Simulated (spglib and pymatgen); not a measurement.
# GeSe$_{2}$ structure problem

```
CELL_PARAMETERS angstrom
      0.00000    12.01599     3.97079
      6.16456     0.00000     3.97079
      6.16456    12.01599     0.00000
ATOMIC_POSITIONS crystal
  Ge 0.25683 0.25683 0.24317
  Ge 0.00683 0.00683 0.99317
  Ge 0.26789 0.23341 0.51167
  Ge 0.23341 0.26789 0.98703
  Ge 0.26297 0.73833 0.01659
  Ge 0.73833 0.26297 0.98211
  Se 0.11049 0.01967 0.54205
  Se 0.01967 0.11049 0.32779
  Se 0.92221 0.70795 0.23033
  Se 0.70795 0.92221 0.13951
  Se 0.24420 0.59832 0.22404
  Se 0.59832 0.24420 0.93344
  Se 0.31656 0.02596 0.65168
  Se 0.02596 0.31656 0.00580
  Se 0.60675 0.46845 0.15517
  Se 0.46845 0.60675 0.76963
  Se 0.48037 0.09483 0.78155
  Se 0.09483 0.48037 0.64325
```

Give the reciprocal lattice vectors (with 2π) and the volume of the Brillouin zone.

rows in 1/Å:
```
-0.5096   0.2615   0.7912
 0.5096  -0.2615   0.7912
 0.5096   0.2615  -0.7912
```

Zone volume 0.4217 Å⁻³.

How many irreducible k-points remain of a Γ-centred 4×4×4 mesh, with time reversal?

18 of 64.

Coordinates from mp-1190257 of the Materials Project (computed, not measured). Worked out with spglib and pymatgen to 0.01 Å.
